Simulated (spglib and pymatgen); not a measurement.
Simulated powder pattern, Cu Kα1, λ = 1.54056 Å (kinematic, ideal powder, no thermal factors, no anomalous dispersion; the 14 strongest lines at most, above 1 %, up to 2θ = 90°):

```tsv
2θ (°)	I/Imax (%)
17.85	5.0
24.28	22
30.30	100
36.15	14
42.72	31
44.03	13
53.27	20
57.18	22
61.43	12
70.57	17
77.71	6.1
78.23	5.0
79.15	4.7
89.35	6.4
```

Q: Which structure gives this pattern?
(A) SrAlGeH, P3m1 (No. 156), a = b = 4.2658 Å, c = 4.9673 Å, α = β = 90.00°, γ = 120.00°
(B) BaAlSiH, P3m1 (No. 156), a = b = 4.3342 Å, c = 5.2626 Å, α = β = 90.00°, γ = 120.00°
(C) CaAlSiH, P3m1 (No. 156), a = b = 4.1433 Å, c = 4.6982 Å, α = β = 90.00°, γ = 120.00°
(D) SrAlSiH, P3m1 (No. 156), a = b = 4.2294 Å, c = 4.9648 Å, α = β = 90.00°, γ = 120.00°

A: D, SrAlSiH, P3m1 (No. 156), a = b = 4.2294 Å, c = 4.9648 Å, α = β = 90.00°, γ = 120.00°

Other candidates: SrAlGeH, DFT-relaxed, Materials Project mp-980057; BaAlSiH, DFT-relaxed, Materials Project mp-571093; CaAlSiH, DFT-relaxed, Materials Project mp-568177.

Coordinates from mp-570485 of the Materials Project (computed, not measured). Worked out with spglib and pymatgen to 0.01 Å.
